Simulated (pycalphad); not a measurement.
All values are pycalphad results on the COST 507 light-alloy database (1999) (1 atm), not direct measurements. The data set is of 1999 and partly superseded. Amounts are mole fractions of atoms. Diffusion is slow at the low end, where real alloys seldom reach equilibrium.

### Question
Give the equilibrium state of Cr-94Al (at.%) at 500 K.

### Answer
```
T = 500.00 K, P = 101325 Pa, N = 1 mol of atoms
G = -20333 J/mol, H = -46 J/mol, S = 40.57 J/(mol K)  (SER reference)
chemical potentials (J/mol): Cr -94813, Al -15579
phase             fraction      x(Cr)      x(Al)
FCC_A1              0.5501   1.52e-05     1.0000
AL13CR2             0.4499     0.1333     0.8667
```

### Question
Give the equilibrium state of Cr-94Al (at.%) at 1200 K.

### Answer
liquid, fraction 0.964, with 94.3 Al at.%; AL11CR2, fraction 0.036, with 84.6 Al at.%.

Database names, with the compositions (at.%) that they take in these runs: AL11CR2: Al 85 Cr 15; AL13CR2: Al 87 Cr 13. FCC_A1 is fcc.
